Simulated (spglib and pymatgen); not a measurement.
La5Bi3 in P6₃/mcm

Space group P6₃/mcm (No. 193); a = b = 9.743 Å, c = 6.751 Å, α = β = 90.00°, γ = 120.00°

```csv
atom,site,symmetry,x,y,z
La,4d,3.2,0.3333,0.6667,0.0000
La,6g,m2m,0.2521,0.2521,0.2500
Bi,6g,m2m,0.6156,0.6156,0.2500
```

### Question
Generate every atomic position in the conventional cell.

### Answer
16 atoms, in fractional coordinates:

```
atom       x       y       z
----  ------  ------  ------
La    0.3333  0.6667  0.0000
La    0.3333  0.6667  0.5000
La    0.6667  0.3333  0.0000
La    0.6667  0.3333  0.5000
La    0.0000  0.2521  0.7500
La    0.0000  0.7479  0.2500
La    0.2521  0.0000  0.7500
La    0.2521  0.2521  0.2500
La    0.7479  0.0000  0.2500
La    0.7479  0.7479  0.7500
Bi    0.0000  0.3844  0.2500
Bi    0.0000  0.6156  0.7500
Bi    0.3844  0.0000  0.2500
Bi    0.3844  0.3844  0.7500
Bi    0.6156  0.0000  0.7500
Bi    0.6156  0.6156  0.2500
```

Coordinates from mp-1105962 of the Materials Project (computed, not measured). (spglib and pymatgen; tolerance 0.01 Å.)
